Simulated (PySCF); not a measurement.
Gas-phase reaction: 2 c-Si₃H₆ + 2 H₂ + N₂H₂ = 2 trisilylamine

Energies from PySCF, thermal terms from the rigid-rotor harmonic-oscillator model, ideal gas at 1 bar. † marks an energy on the PBE0/def2-TZVP geometry and frequencies; other levels use their own. MP2 and CCSD(T) freeze the core. 6-31G* has spherical d functions here. All species are closed-shell singlets. B3LYP is the form with VWN-RPA correlation. c-Si₃H₆: computed as isolated molecules; such fragments, hydroxides, amides, oligomers or adducts are transient or little studied in the gas. MP2 isn't extrapolated to the basis-set limit; its ΔH°(298 K) is -888.0 kJ in def2-SVP and -937.0 kJ in def2-TZVPP. CCSD(T) isn't extrapolated to the basis-set limit. The harmonic model lacks anharmonicity and excited electronic states, which grow with temperature; levels with a mode under 35 cm⁻¹ are left out. Internal rotation in trisilylamine is treated as a harmonic vibration of one conformer, which makes the entropy rough.

| level | ΔE electronic, kJ | ΔH°(298 K), kJ | ΔS°(298 K), J/K | ΔG°(2500 K), kJ |
|---|---|---|---|---|
| B3LYP/6-31G* | -818 | -788 | -351 | 81 |
| B3LYP/def2-TZVP† | -874 | -847 | -361 | 46 |
| BLYP/def2-TZVP† | -805 | -778 | -361 | 115 |
| CCSD(T)/def2-SVP† | -864 | -837 | -361 | 56 |
| HF/6-31G* | -965 | -935 | -360 | -36 |
| MP2/def2-TZVPP† | -964 | -937 | -361 | -44 |
| PBE0/def2-SVP† | -802 | -775 | -361 | 118 |
| LDA/def2-TZVP† | -860 | -832 | -361 | 60 |
| ωB97M-V/def2-TZVP† | -933 | -906 | -361 | -13 |
| ωB97X-V/def2-TZVP† | -913 | -886 | -361 | 7 |
ΔH° is lowest at MP2/def2-TZVPP† and highest at PBE0/def2-SVP†. No reference value is set beside these.
